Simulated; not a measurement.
Input and output of a self-consistent single point for TiSi₂ (C2, 6 atoms in the cell) (unnamed code).

Computed with PBE, harder PAW files (source: dft) (plane waves; the unnamed code).

```
CELL_PARAMETERS angstrom
      0.00000     4.12987     4.27569
      2.39668     0.00000     4.27569
      2.39668     4.12987     0.00000
ATOMIC_POSITIONS crystal
  Ti 0.50585 0.50585 0.49415
  Ti 0.75000 0.75000 0.75000
  Si 0.83743 0.16257 0.83743
  Si 0.16257 0.83743 0.16257
  Si 0.41257 0.08743 0.41257
  Si 0.08743 0.41257 0.08743
```

Reference input (self-consistent single point, DFT, PBE, plane waves, default PAW files): basis.ecutwfc = 420 eV; kpoints.mp_grid.grid = 5 5 5; hamiltonian.xc = pbe; hamiltonian.pseudopotentials = {kind: paw} (the program's default PAW files); scf.occupations.method = gaussian; scf.occupations.width = 0.1 eV. This run's input differs from it in these lines:

Input for the unnamed code:
```diff
@@ -14,3 +14,3 @@
 basis:
-  ecutwfc: 420.0 eV
+  ecutwfc: 1110.0 eV
 kpoints:
@@ -22,2 +22,3 @@
     kind: paw
+    source: dft
 scf:
```

Log, with long lists cut:

```
SCF iter   1: F=—  HF=-7548.179230 eV  |F-HF|=—  |Δ(HF+E_count)|=         —  Δρ=9.45e-2  dr2=1.06e1  ethr=3.10e-3  ⟨swp⟩=7.8  Hψ=5517  notcnv=0
all-band conjugate gradients solve this SCF's bands
preconditioner: auto → none
SCF iter   2: F=—  HF=-7546.692966 eV  |F-HF|=—  |Δ(HF+E_count)|=    1.49e0  Δρ=6.56e-2  dr2=5.82e0  ethr=3.10e-3  ⟨swp⟩=4.2  Hψ=2810  notcnv=0  defer=51
   [... lines left out ...]
SCF iter   6: F=—  HF=-7545.726416 eV  |F-HF|=—  |Δ(HF+E_count)|=   4.34e-4  Δρ=3.05e-4  dr2=7.37e-5  ethr=5.19e-6  ⟨swp⟩=2.1  Hψ=1394  notcnv=0  defer=55
SCF iter   7: F=—  HF=-7545.726447 eV  |F-HF|=—  |Δ(HF+E_count)|=   3.10e-5  Δρ=9.56e-5  dr2=4.17e-6  ethr=1.84e-7  ⟨swp⟩=2.1  Hψ=1439  notcnv=0  defer=55
SCF iter   8: F=—  HF=-7545.726447 eV  |F-HF|=—  |Δ(HF+E_count)|=   1.78e-7  Δρ=1.95e-5  dr2=3.21e-7  ethr=1.04e-8  ⟨swp⟩=2.8  Hψ=1605  notcnv=0  defer=55
SCF iter   9: F=-7545.726446 eV  HF=-7545.726446 eV  |F-HF|=4.34e-8  |Δ(HF+E_count)|=   5.50e-8  Δρ=6.92e-6  dr2=4.90e-8  ethr=2.50e-10  ⟨swp⟩=13.8  Hψ=5199  notcnv=0
SCF 1 converged in 9 iterations: F = -7545.726446 eV  dr2 = 4.90e-8
Free energy (F): -7545.726446 eV
Internal energy: -7545.713474 eV  (E = F + TS)
E sigma→0 (E₀):  -7545.719960 eV
Entropy (-TS):   -0.012972 eV (-2.162 meV/atom)
Fermi energy:    12.388135 eV
--- Forces (eV/Å), atoms counted from 1 ---
  atom   1  Ti    -0.00000000     0.00000000    -0.73236023
  atom   2  Ti     0.00000000     0.00000000     0.08023259
  atom   3  Si    -0.00624275     0.03881790     0.03453046
  atom   4  Si     0.00624275    -0.03881790     0.03453046
  atom   5  Si     0.15794702    -0.04862624     0.29153590
  atom   6  Si    -0.15794702     0.04862624     0.29153590
--- Stress (GPa, compression-positive) ---
        0.439253      -0.577374       0.000000
       -0.577374      -0.092741       0.000000
        0.000000       0.000000       2.182167
  P = ⅓ Tr σ = 0.8429 GPa (8.429 kbar)
  The stress holds the Pulay correction. Without it, at fixed plane waves, as pw.x and ABINIT print it: P = 0.8420 GPa
```

The run converged in 9 iterations. Against the reference run the pressure hardly changes (0.83 to 0.84 GPa) and the largest force moves little (0.731 to 0.732 eV/Å).

The starting cell comes from a database of computed structures (which also holds hypothetical and non-ambient phases and stackings), without a prior relaxation at this level. Its lattice was rescaled by up to half a per cent. One atom was moved a little off its site on purpose. Spin polarisation is off. The unnamed code's pressure includes its estimate of the finite-basis (Pulay) stress.
